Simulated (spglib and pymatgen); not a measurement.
**EuInPt4: a form to analyse**

```xyz
6
Lattice="0.0000 3.8253 3.8253 3.8253 0.0000 3.8253 3.8253 3.8253 0.0000" Properties=species:S:1:pos:R:3 pbc="T T T"
Eu     3.8253     3.8253     3.8253
In     5.7380     5.7380     5.7380
Pt     2.8730     0.9523     2.8730
Pt     2.8730     2.8730     0.9523
Pt     0.9523     0.9523     0.9523
Pt     0.9523     2.8730     2.8730
```

Question: Determine the space group and list the independent atoms.

Answer: Cubic, point group -43m, Pearson symbol cF24; the primitive cell holds 6 atoms. Sites, in one of the equivalent choices of origin:

Space group F-43m (No. 216); a = b = c = 7.651 Å, α = β = γ = 90.00°

```json
[
 {"atom": "Eu", "site": "4b", "symmetry": "-43m", "x": "0.5000", "y": "0.5000", "z": "0.5000"},
 {"atom": "In", "site": "4c", "symmetry": "-43m", "x": "0.2500", "y": "0.2500", "z": "0.2500"},
 {"atom": "Pt", "site": "16e", "symmetry": ".3m", "x": "0.8755", "y": "0.8755", "z": "0.8755"}
]
```

Structure: Materials Project mp-1077596, relaxed with DFT. (spglib and pymatgen; tolerance 0.01 Å.)
